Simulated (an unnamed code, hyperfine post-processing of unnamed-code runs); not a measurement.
**Hyperfine shifts in Cs2NiO2 from spin-polarised DFT**

How far does Ni shift the 133Cs and 17O resonances of Cs2NiO2 at 298 K?

Method: DFT, PBEsol+U, plane-wave PAW, default files (PAW set soft_2), collinear spin, scalar-relativistic, in the unnamed code.

## 1. The starting structure

It takes space group I4/mmm (No. 139, tetragonal). The conventional cell has a = 4.404 Å, b = 4.404 Å, c = 13.583 Å, α = 90.00°, β = 90.00°, γ = 90.00°. Cs has 5 O at 3.00 to 3.14 Å nearest. Nearest to Ni lie 2 O at 1.71 Å. Nearest to O lie 1 Ni at 1.71 Å and 5 Cs at 3.00 to 3.14 Å. Farther neighbours and most contacts between anions are not listed.

The cell is a computed entry of the Materials Project; it need not be the form that is stable at ambient conditions. The run's cell holds 10 atoms, a multiple of the primitive cell, so that one ion can be reversed against another. The atoms were relaxed beforehand at this level of theory at fixed cell, with all moments parallel.

## 2. The ferromagnetic state

The hyperfine field is read from the state with all Ni moments parallel, which stands for the saturated paramagnet. A Hubbard U holds the open shell closer to the ion than the plain functional does, which changes how much spin reaches the ligands.

The input, input.yaml:

```yaml
crystal:
  lattice:
    - [0.0, -8.80856988, 0.0]
    - [4.40428494, 0.0, 0.0]
    - [-2.20214247, 2.20214247, 6.79145236]
  atoms:
    - { symbol: Cs, position: [0.3263580015, 0.6527171264, 0.3054342528] }
    - { symbol: Cs, position: [0.8263580015, 0.6527171264, 0.3054342528] }
    - { symbol: Cs, position: [0.1736419985, 0.3472828736, 0.6945657472] }
    - { symbol: Cs, position: [0.6736419985, 0.3472828736, 0.6945657472] }
    - { symbol: Ni, position: [0.0, 0.0, 0.0], spin: 2.0 }
    - { symbol: Ni, position: [0.5, 0.0, 0.0], spin: 2.0 }
    - { symbol: O, position: [0.4369708272, 0.8739366246, 0.7478732491] }
    - { symbol: O, position: [0.9369708272, 0.8739366246, 0.7478732491] }
    - { symbol: O, position: [0.0630291728, 0.1260633754, 0.2521267509] }
    - { symbol: O, position: [0.5630291728, 0.1260633754, 0.2521267509] }
magnetization:
  spin_polarized: true
kpoints:
  mp_grid: { grid: [3, 5, 5] }
scf:
  lower_state_search: "off"
  occupations: { method: fermi_dirac, width: 0.02 }
hamiltonian:
  xc: pbesol
  hubbard: [{ species: Ni, l: d, u_eff: 6.2 }]
output:
  efg:
    contact_densities: true
    quadrupole_moments_barn: { Cs: -0.00343, Ni: 0.162, O: -0.02558 }
  forces: false
  write_density: true
  write_potential: true
  elf: true
  volumetric_format: npy
```

The run is started by

```bash
$ dft run input.yaml --threads 4 --pin off --max-ram 8192MiB --backend cpu --events-out ev --progress --plain --runs-dir out
```

Numbers of over 12 decimals in the logs are rounded to 6 here.

Log:

```text
[a pick of lines, long numbers rounded; other set-up, energy and force rows are left out]
Functional definition: PBEsol
Crystal: 10 atoms, lattice volume = 263.477 Å³
Basis set: ecut = 420 eV, 5195 PW (Γ)
Symmetry: 8 space group operations
Magnetic group: BNS 139.531 (UNI 1191), of the structure as read, at distance tolerance 6.4e-5 Å
k-points: 24 of 75
Functional: x = pbesol(κ = 0.804, μ = 0.123457), c = pbesol(β = 0.046)
SCF iter   1: F=—  HF=-36193.420111 eV  |F-HF|=—  |Δ(HF+E_count)|=         —  Δρ=7.75e-2 (↑3.41e-2 ↓7.75e-2)  dr2=2.20e1  dr2_m=2.78e0  M=4.000 μB ∫|m|=4.516 μB  β_m=0.30  ethr=3.10e-3  ⟨swp⟩=8.5  Hψ=12153  notcnv=0  defer=1
preconditioner: auto → Resta (q_TF=auto, 2.306 Å⁻¹)  ε∞=5.1  [insulator: Δε(μ)=0.302 eV  Ē_g=9.584 eV  σ=0.020 eV  W_gap=1.00  n_scr=62 (ndim 8)  ℏωp=19.4 eV  f_vac=0.000  D(μ)=0.00/eV (n_scr^D=0)  ε∞_Penn≈5.1]
SCF iter   2: F=—  HF=-36191.530351 eV  |F-HF|=—  |Δ(HF+E_count)|=    1.89e0  Δρ=3.85e-2 (↑2.86e-2 ↓3.85e-2)  dr2=6.20e0  dr2_m=8.11e-1  M=4.000 μB ∫|m|=4.729 μB  β_m=0.30  ethr=3.10e-3  ⟨swp⟩=3.0  Hψ=5782  notcnv=0  defer=213
SCF iter   3: F=—  HF=-36191.893251 eV  |F-HF|=—  |Δ(HF+E_count)|=   3.63e-1  Δρ=3.12e-2 (↑1.32e-2 ↓3.12e-2)  dr2=1.38e0  dr2_m=8.77e-1  M=4.000 μB ∫|m|=4.566 μB  β_m=0.30  ethr=3.10e-3  ⟨swp⟩=3.0  Hψ=4795  notcnv=0  defer=254
SCF iter   4: F=—  HF=-36192.274895 eV  |F-HF|=—  |Δ(HF+E_count)|=   3.82e-1  Δρ=1.85e-2 (↑1.28e-2 ↓1.85e-2)  dr2=1.03e0  dr2_m=3.20e-1  M=4.000 μB ∫|m|=4.563 μB  β_m=0.55  ethr=1.44e-3  ⟨swp⟩=2.0  Hψ=3948  notcnv=0  defer=320
SCF iter   5: F=—  HF=-36192.792716 eV  |F-HF|=—  |Δ(HF+E_count)|=   5.18e-1  Δρ=2.15e-2 (↑4.26e-3 ↓2.15e-2)  dr2=1.04e0  dr2_m=2.33e-1  M=4.000 μB ∫|m|=4.480 μB  β_m=0.55  ethr=1.07e-3  ⟨swp⟩=3.2  Hψ=4387  notcnv=0  defer=322
SCF iter   6: F=—  HF=-36192.782407 eV  |F-HF|=—  |Δ(HF+E_count)|=   1.03e-2  Δρ=2.55e-3 (↑1.25e-3 ↓2.55e-3)  dr2=3.74e-2  dr2_m=2.68e-3  M=4.000 μB ∫|m|=4.464 μB  β_m=0.73  ethr=1.07e-3  ⟨swp⟩=2.3  Hψ=4514  notcnv=0  defer=330
SCF iter   7: F=—  HF=-36192.795476 eV  |F-HF|=—  |Δ(HF+E_count)|=   1.31e-2  Δρ=1.67e-3 (↑1.34e-3 ↓1.67e-3)  dr2=2.66e-2  dr2_m=3.89e-4  M=4.000 μB ∫|m|=4.434 μB  β_m=0.65  ethr=3.89e-5  ⟨swp⟩=3.1  Hψ=4803  notcnv=0  defer=330
SCF iter   8: F=—  HF=-36192.793381 eV  |F-HF|=—  |Δ(HF+E_count)|=   2.10e-3  Δρ=4.05e-4 (↑3.95e-4 ↓4.05e-4)  dr2=1.39e-3  dr2_m=3.97e-5  M=4.000 μB ∫|m|=4.424 μB  β_m=0.78  ethr=2.77e-5  ⟨swp⟩=2.3  Hψ=4536  notcnv=0  defer=330
SCF iter   9: F=—  HF=-36192.793976 eV  |F-HF|=—  |Δ(HF+E_count)|=   5.95e-4  Δρ=3.69e-4 (↑1.06e-4 ↓3.69e-4)  dr2=4.95e-4  dr2_m=5.61e-5  M=4.000 μB ∫|m|=4.420 μB  β_m=0.89  ethr=1.45e-6  ⟨swp⟩=2.1  Hψ=5097  notcnv=0  defer=332
SCF iter  10: F=—  HF=-36192.794091 eV  |F-HF|=—  |Δ(HF+E_count)|=   1.15e-4  Δρ=1.82e-4 (↑4.40e-5 ↓1.82e-4)  dr2=1.09e-4  dr2_m=1.40e-5  M=4.000 μB ∫|m|=4.421 μB  β_m=0.89  ethr=5.16e-7  ⟨swp⟩=2.1  Hψ=3681  notcnv=0  defer=328
SCF iter  11: F=—  HF=-36192.794102 eV  |F-HF|=—  |Δ(HF+E_count)|=   1.14e-5  Δρ=5.18e-5 (↑6.98e-6 ↓5.18e-5)  dr2=7.10e-6  dr2_m=1.43e-6  M=4.000 μB ∫|m|=4.422 μB  β_m=0.94  ethr=1.13e-7  ⟨swp⟩=2.0  Hψ=3545  notcnv=0  defer=328
SCF iter  12: F=—  HF=-36192.793919 eV  |F-HF|=—  |Δ(HF+E_count)|=   1.84e-4  Δρ=1.20e-5 (↑3.09e-6 ↓1.20e-5)  dr2=4.68e-7  dr2_m=5.09e-8  M=4.000 μB ∫|m|=4.422 μB  β_m=0.97  ethr=7.40e-9  ⟨swp⟩=2.0  Hψ=3564  notcnv=0  defer=328
SCF iter  13: F=-36192.793919 eV  HF=-36192.793919 eV  |F-HF|=1.64e-9  |Δ(HF+E_count)|=   3.32e-8  Δρ=4.35e-7 (↑4.35e-7 ↓2.81e-7)  dr2=8.31e-10  dr2_m=9.77e-11  M=4.000 μB ∫|m|=4.422 μB  ethr=1.04e-10  ⟨swp⟩=13.1  Hψ=13279  notcnv=0
SCF 1 converged in 13 iterations: F = -36192.793919 eV  dr2 = 8.31e-10
SCF converged after 13 iterations
Magnetization: 4.0000 μB (50.0000 up, 46.0000 down)
Absolute magnetization: 4.4194 μB (∫|ρ↑−ρ↓|, with the PAW one-centre terms)
Per-site moments (μB) at R_I (Å): [(0.00248815, 1.239481), (0.00248815, 1.239481), (0.00248815, 1.239481), (0.00248815, 1.239481), (1.355164, 0.706327), (1.355164, 0.706327), (0.226548, 0.706327), (0.226548, 0.706327), (0.226548, 0.706327), (0.226548, 0.706327)]
Free energy (F): -36192.793919 eV
Fermi energy:    5.988495 eV
--- PAW observables at the nuclei: V_zz in 10²¹ V/m², potentials from the cell's mean, atoms counted from 1 ---
  atom   1  Cs V_zz =    +6.319870   η = 0.0000   by run symmetry: allowed   C_q = -0.5242 MHz
            electrostatic potential = -9374.551182 V   contact ρ = 1897987.754388 e/Å³   contact ρ_s (e/Å³): all electrons -0.046099, valence -0.054933
  atom   2  Cs V_zz =    +6.319870   η = 0.0000   by run symmetry: allowed   C_q = -0.5242 MHz
            electrostatic potential = -9374.551182 V   contact ρ = 1897987.754388 e/Å³   contact ρ_s (e/Å³): all electrons -0.046099, valence -0.054933
  atom   3  Cs V_zz =    +6.319870   η = 0.0000   by run symmetry: allowed   C_q = -0.5242 MHz
            electrostatic potential = -9374.551182 V   contact ρ = 1897987.754388 e/Å³   contact ρ_s (e/Å³): all electrons -0.046099, valence -0.054933
  atom   4  Cs V_zz =    +6.319870   η = 0.0000   by run symmetry: allowed   C_q = -0.5242 MHz
            electrostatic potential = -9374.551182 V   contact ρ = 1897987.754388 e/Å³   contact ρ_s (e/Å³): all electrons -0.046099, valence -0.054933
  atom   5  Ni V_zz =    +2.927017   η = 0.0003   by run symmetry: allowed   C_q = +11.4655 MHz
            electrostatic potential = -3565.004199 V   contact ρ = 130142.157849 e/Å³   contact ρ_s (e/Å³): all electrons -2.560081, valence +1.750163
  atom   6  Ni V_zz =    +2.927017   η = 0.0003   by run symmetry: allowed   C_q = +11.4655 MHz
            electrostatic potential = -3565.004199 V   contact ρ = 130142.157849 e/Å³   contact ρ_s (e/Å³): all electrons -2.560081, valence +1.750163
  atom   7  O  V_zz =    +0.603725   η = 0.0000   by run symmetry: allowed   C_q = -0.3734 MHz
            electrostatic potential = -622.144570 V   contact ρ = 2145.219381 e/Å³   contact ρ_s (e/Å³): all electrons +0.079875, valence +0.533287
  atom   8  O  V_zz =    +0.603725   η = 0.0000   by run symmetry: allowed   C_q = -0.3734 MHz
            electrostatic potential = -622.144570 V   contact ρ = 2145.219381 e/Å³   contact ρ_s (e/Å³): all electrons +0.079875, valence +0.533287
  atom   9  O  V_zz =    +0.603725   η = 0.0000   by run symmetry: allowed   C_q = -0.3734 MHz
            electrostatic potential = -622.144570 V   contact ρ = 2145.219381 e/Å³   contact ρ_s (e/Å³): all electrons +0.079875, valence +0.533287
  atom  10  O  V_zz =    +0.603725   η = 0.0000   by run symmetry: allowed   C_q = -0.3734 MHz
            electrostatic potential = -622.144570 V   contact ρ = 2145.219381 e/Å³   contact ρ_s (e/Å³): all electrons +0.079875, valence +0.533287
--- Band table (eV; the first three rows and the last of 48) ---
  k-point 0 ↑: bands = ["-98.5375", "-98.5375", "-60.0876", "-60.0876", "-58.5065", "-58.5065", "-58.5065", "-58.5065", "-15.5505", "-15.3997", "-15.3668", "-15.3264", "-11.5917", "-11.4954", "-10.9530", "-10.9181", "-3.0466", "-2.7368", "-2.6911", "-2.3518", "-2.3518", "-2.1292", "-2.0093", "-1.9946", "-1.9273", "-1.9170", "-1.9170", "-1.8093", "-1.1682", "-1.1329", "-0.9972", "-0.9972", "-0.3964", "-0.2220", "0.6719", "0.7541", "0.7644", "0.7650", "3.0893", "3.2543", "3.3264", "3.3881", "3.4175", "3.6237", "3.7051", "3.7051", "4.2524", "4.3745", "4.7905", "4.7905", "7.8169", "8.9490", "9.0398", "9.6668", "10.1714", "10.4444", "10.7246", "10.9964", "11.0483", "11.6431"]
  k-point 1 ↑: bands = ["-98.5375", "-98.5375", "-60.0876", "-60.0876", "-58.5065", "-58.5065", "-58.5065", "-58.5065", "-15.5386", "-15.3999", "-15.3665", "-15.3383", "-11.5920", "-11.5199", "-10.9527", "-10.8934", "-2.9282", "-2.8484", "-2.5384", "-2.3384", "-2.3384", "-2.2001", "-1.9938", "-1.9834", "-1.9689", "-1.9396", "-1.9396", "-1.9283", "-1.1680", "-1.1279", "-0.9898", "-0.9898", "-0.3331", "-0.2473", "0.6717", "0.7539", "0.7643", "0.7651", "3.0801", "3.1245", "3.3262", "3.4049", "3.4351", "3.6462", "3.7482", "3.7482", "4.2481", "4.3750", "4.7569", "4.7570", "8.1850", "8.8956", "8.9487", "9.6506", "10.3444", "10.3917", "10.5365", "10.9380", "10.9380", "10.9470"]
  k-point 2 ↑: bands = ["-98.5375", "-98.5375", "-60.0876", "-60.0876", "-58.5065", "-58.5065", "-58.5065", "-58.5065", "-15.5155", "-15.3998", "-15.3667", "-15.3612", "-11.5918", "-11.5565", "-10.9529", "-10.8567", "-2.8015", "-2.6586", "-2.6124", "-2.3132", "-2.3132", "-2.2828", "-2.1575", "-1.9943", "-1.9909", "-1.9791", "-1.9791", "-1.9277", "-1.1681", "-1.1310", "-0.9782", "-0.9782", "-0.3274", "-0.2316", "0.6713", "0.7540", "0.7644", "0.7651", "3.0858", "3.0902", "3.3264", "3.3942", "3.4246", "3.5711", "3.8252", "3.8252", "4.2508", "4.3747", "4.6955", "4.6955", "8.8369", "8.9285", "8.9761", "9.6603", "9.8167", "10.3924", "10.4721", "10.4721", "10.7638", "10.8235"]
  k-point 23 ↓: bands = ["-96.7047", "-96.7047", "-57.7657", "-57.7657", "-57.0013", "-57.0013", "-57.0013", "-57.0013", "-15.4170", "-15.3850", "-15.3348", "-15.3295", "-11.1351", "-11.1286", "-10.5115", "-10.4926", "-2.8257", "-2.7571", "-2.7513", "-2.5601", "-2.5126", "-2.2878", "-2.2649", "-2.2267", "-2.1510", "-2.0632", "-1.9776", "-1.8583", "0.4610", "0.4800", "1.7746", "1.7777", "1.7886", "1.8355", "3.0441", "3.2186", "3.3059", "3.4591", "3.5952", "3.6148", "3.7163", "3.8966", "3.9743", "3.9928", "4.1289", "4.1760", "7.2093", "7.2892", "7.2941", "7.3673", "8.7106", "8.7963", "9.0393", "9.6869", "10.1564", "10.2917", "10.6427", "10.7688", "11.3645", "11.7483"]
Occupation matrices written to <dir>
```

Wall time 19 s (4 threads of Arm Neoverse V2, shared host); peak memory 1.2 GiB; 72 s of CPU time.

The cell holds 4.00 μB on 2 Ni, so S = 1.00. The contact field is B = (2μ₀/3) μB ρ_s, 7.769 T for 1 e/Å³, and A_iso = γB/(2πS) sums over all ions. The valence part leaves out the polarisation of the shells that the files keep in the core (H has none; for Li and Na most or all inner electrons count as valence):

```tsv
site	atom	atoms in cell	links to Ni	field (T)	valence part (T)	A_iso (MHz)
Cs	1	4	5 Ni through links of 97° (4) and 180° (1)	-0.358	-0.427	-2.01
O	7	4	bonded to 1 Ni at 1.71 Å	0.621	4.14	-3.58
```

Spin density in the ac plane at fractional y = 0.000, with atoms of Ni within 0.2 Å of it.

Ten even steps from '0' (0.0 e/Å³) to '9' (4.8 e/Å³), each cell a mean:
```
6100000000026300000000005
0000000000000000000000000
0000000000000000000000000
0000000000000000000000000
0000000000000000000000000
0000000000000000000000000
0000000000000000000000000
0000000000000000000000000
0000000000000000000000000
0000000000000000000000000
0000000000000000000000000
0000000000000000000000000
0000000000000000000000000
0000000000000000000000000
0000000000000000000000000
0000000000000000000000000
0000000000000000000000000
0000000000000000000000000
0000000000000000000000000
3200000000002310000000001
9200000000018600000000004
```
Columns run along a (8.8 Å), rows up along c (7.5 Å). Atoms in or near the plane, at fractional coordinates: Ni at (0.00, 0.00), Ni at (0.50, 0.00).

## 3. One ion reversed at a time

Above the ordering point the moments are not free: their couplings set the Weiss constant, which scales every shift. Reversing one ion measures these couplings, and shows at once how much of each shift that ion sends.

input.yaml: that of step 2 with these lines changed.

```diff
@@ -10,4 +10,4 @@
     - { symbol: Cs, position: [0.6736419985, 0.3472828736, 0.6945657472] }
-    - { symbol: Ni, position: [0.0, 0.0, 0.0], spin: 2.0 }
-    - { symbol: Ni, position: [0.5, 0.0, 0.0], spin: 2.0 }
+    - { symbol: Ni, position: [0.0, 0.0, 0.0], spin: -1.4 }
+    - { symbol: Ni, position: [0.5, 0.0, 0.0], spin: 1.4 }
     - { symbol: O, position: [0.4369708272, 0.8739366246, 0.7478732491] }
@@ -31,5 +31 @@
   forces: false
-  write_density: true
-  write_potential: true
-  elf: true
-  volumetric_format: npy
```

Log:

```text
[a pick of lines, long numbers rounded; other set-up, energy and force rows are left out]
[...]
atom   1  Cs V_zz =    +6.266519   η = 0.0058   by run symmetry: allowed   C_q = -0.5197 MHz
[...]
atom   2  Cs V_zz =    +6.266519   η = 0.0058   by run symmetry: allowed   C_q = -0.5197 MHz
[...]
atom   3  Cs V_zz =    +6.266519   η = 0.0058   by run symmetry: allowed   C_q = -0.5197 MHz
[...]
atom   4  Cs V_zz =    +6.266519   η = 0.0058   by run symmetry: allowed   C_q = -0.5197 MHz
[...]
atom   5  Ni V_zz =    +2.912039   η = 0.0029   by run symmetry: allowed   C_q = +11.4069 MHz
[...]
atom   6  Ni V_zz =    +2.912039   η = 0.0029   by run symmetry: allowed   C_q = +11.4069 MHz
[...]
atom   7  O  V_zz =    +0.571665   η = 0.0029   by run symmetry: allowed   C_q = -0.3536 MHz
[...]
atom   8  O  V_zz =    +0.571665   η = 0.0029   by run symmetry: allowed   C_q = -0.3536 MHz
[...]
atom   9  O  V_zz =    +0.571665   η = 0.0029   by run symmetry: allowed   C_q = -0.3536 MHz
[...]
atom  10  O  V_zz =    +0.571665   η = 0.0029   by run symmetry: allowed   C_q = -0.3536 MHz
[...]
Occupation matrices written to <dir>
```

It took 15 s on 4 threads; peak memory 1.2 GiB; 57 s of CPU time.

The parallel state has -36192.7939 eV at zero smearing. Each flip reverses one ion with all its periodic images. It gives an energy and, by half the change of the contact field, the share of that set of ions in each shift at 298 K (ppm; atoms of one site can get unlike shares):

```tsv
atom reversed	energy (eV)	change (meV)	Cs	O
Ni5	-36192.8005	-6.6	-1260 / 184	45 / 1820
```

In mean-field theory Θ = ΔE (S + 1) / (6 S k_B): Θ = -25 K. Couplings between an ion and its own images are missing, and in this cell images lie no farther than 1.2 times the shortest distance between magnetic ions, so couplings that may matter are lost and this Θ is not relied on. Θ = 0 is used for the shifts.

## 4. Cost against result

Spin transfer to the ligands hangs on how far the functional delocalises the open shell, so other levels show how much the fields depend on it.

Contact fields (T) with all moments parallel; times on 4 threads of Arm Neoverse V2, shared host. PBE0 ran on a 2×4×4 mesh, against 3×5×5 for the first row.

```tsv
level	moment (μB)	time	Cs	O
PBEsol +U Ni 6.2 eV	4.00	19 s	-0.358	0.621
PBEsol +U Ni 4 eV	4.00	24 s	-0.595	0.694
PBE0	4.00	3.6 min	-3.60	2.24
```

## 5. Scaling to the paramagnet

The shift is δ = B · g μB (S + 1) / (3 k_B (T − Θ)) with g = 2; at 298 K and Θ = 0 K one tesla gives 3005 ppm. The anisotropy is a sum over point dipoles on the Ni ions, scaled alike; on atoms bound to Ni, spin in their own p shell adds an anisotropy that this leaves out.

```tsv
site	nucleus	δ_iso (ppm)	with the calculated Θ	reduced anisotropy (ppm)	asymmetry
Cs	133Cs	-1080	-992	56	0.00
O	17O	1870	1720	2150	0.00
```

The reduced anisotropy is δ_zz − δ_iso, with zz the principal value farthest from δ_iso. The Weiss constant adds its own doubt: exchange couplings from semilocal functionals with a U can miss even their sign, and a Θ lower by 100 K would lower every shift by 25 %.

17O MAS at 9.4 T (54.3 MHz), 62.5 kHz, 298 K; contact and dipolar shift alone, no orbital or quadrupolar part; lines under 1.5 % of the strongest are left out. NMR lines, with heights relative to the strongest:

```tsv
position (ppm)	label	intensity
-437.8	O -2	2.7
713.6	O -1	35
1865.1	O centre	100
3016.6	O +1	20
4168.1	O +2	9.2
```

## 6. A run that failed

One trial run was spoilt on purpose (fixed occupations whatever the gap).

input.yaml: that of step 3 with these lines changed.

```diff
@@ -10,4 +10,4 @@
     - { symbol: Cs, position: [0.6736419985, 0.3472828736, 0.6945657472] }
-    - { symbol: Ni, position: [0.0, 0.0, 0.0], spin: -1.4 }
-    - { symbol: Ni, position: [0.5, 0.0, 0.0], spin: 1.4 }
+    - { symbol: Ni, position: [0.0, 0.0, 0.0], spin: 2.0 }
+    - { symbol: Ni, position: [0.5, 0.0, 0.0], spin: 2.0 }
     - { symbol: O, position: [0.4369708272, 0.8739366246, 0.7478732491] }
@@ -22,3 +22,4 @@
   lower_state_search: "off"
-  occupations: { method: fermi_dirac, width: 0.02 }
+  occupations: { method: fixed }
+  max_iter: 60
 hamiltonian:
@@ -30,2 +31,2 @@
     quadrupole_moments_barn: { Cs: -0.00343, Ni: 0.162, O: -0.02558 }
-  forces: false
+  forces: true
```

Log:

```text
Error: inconsistent input (scf.occupations.method, magnetization): a σ = 0 step fill (method: fixed, or a smearing width below the step floor) with no hard lock on the total moment puts the same N_el/2 bands in each spin channel, which gives a total moment of zero, but the starting moments sum to +4.0000 μB; make the starting moments (crystal.atoms[].spin / magnetization.per_species / magnetization.initial_magnetization) sum to zero, or set magnetization.spin_locking.lock_magnetization: hard with an even integer magnetization.initial_magnetization, or use a smearing method with a finite width, such as fermi_dirac
```

Run time: 0.14 s. Hardware: 4 threads; peak memory 0.093 GiB.

The program refused it. It gives no fields.

## 7. Results

| Item | Value |
| --- | --- |
| spin of Ni | 1.00 |
| Weiss constant, mean field (rough, not used) | -25 K |
| 133Cs contact shift at 298 K, Θ = 0 K | -1080 ppm |
| 17O contact shift at 298 K, Θ = 0 K | 1870 ppm |

What this shows: At 298 K the Ni moments shift 133Cs on Cs by -1080 ppm and 17O on O by 1870 ppm, scaled with a pure Curie law. No measured Weiss constant is at hand, and the one from single flips is too rough to scale with, so the shifts are given for a pure Curie law; each 30 K of Θ would move them by about 10 %. The flip reverses only 2 of the 4 nearest couplings; if all are alike and farther ones are small, Θ would be near -51 K, and at 298 K every shift would be 0.85 times the value at Θ = 0. The calculated Θ of -25 K would multiply them by 0.92. Over the levels shown that keep the moment, the field at Cs runs from -3.60 T (PBE0) to -0.358 T (PBEsol +U Ni 6.2 eV). 1 further run of this session (trial settings, or flips that did not finish) is not shown. All this holds only well above the ordering temperature and the strongest exchange, neither of which is computed. The orbital (chemical) shift and the pseudocontact shift from g anisotropy are not included. For anions bound to the magnetic ion the point-dipole anisotropy lacks the spin in their own p orbitals, and their lines are broad and relax fast. On O total and valence fields differ by over a quarter of the total (by up to 5.7 times the total); that core part hangs on the functional and on the program's treatment of the cores, and where it exceeds the total neither size nor sign of the shift is settled. The dipole sum is for a spherical crystallite; bulk susceptibility, which broadens real lines, and quadrupolar couplings are left out.

[Logs are printed without paths, hosts, clocks, repeated set-up lines and the standing remarks that a program may print on its own settings, such as how far it seeks lower states.]

[Hosts, paths, dates, database ids (printed as entryN), source tags and the programs' standing remarks are cut or masked in the printed files.]
